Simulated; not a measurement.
## What each level gives and costs: CaLa2SnO6 (P1, 10 atoms in the cell)

Cell: a = 5.8974 Å, b = 5.8974 Å, c = 5.8974 Å, α = 61.15°, β = 61.15°, γ = 61.15°.

Program: an electronic-structure code, default PAW files made with PBE; each row names its functional.

Base settings: basis.ecutwfc = 420 eV; kpoints.mp_grid.grid = 2 2 2; hamiltonian.xc = hse06; hamiltonian.pseudopotentials = {kind: paw} (the program's default PAW files); scf.occupations.method = fermi_dirac; scf.occupations.width = 0.05 eV.

Differences are taken from HSE06, a reference of convenience: it is no measurement, and no ranking of the functionals follows.

Core times come from one kind of shared machine and are given to one figure; runs under 30 s give none.

The starting cell comes from a database of computed structures (which also holds hypothetical and non-ambient phases and stackings), without a prior relaxation at this level. Its atoms were displaced at random from the sites of space group no. 148. In the base run, with a pressure of about -3 GPa the cell is away from its equilibrium volume at this level. In the base run, forces exceed 1 eV/Å. The program's pressure includes its estimate of the finite-basis (Pulay) stress.

```csv
level,gap on the mesh less reference (eV),pressure less reference (GPa),largest difference in the force on any atom (eV/Å),core time / reference (rough)
PBEsol,-1.735,-0.78,0.368,–
PBE0,0.744,-0.01,0.017,0.9
HSE06,0.000,0.00,0.000,1
```

PBEsol ran in under 30 s, against roughly 200 s for HSE06.

Keys are those of the program.
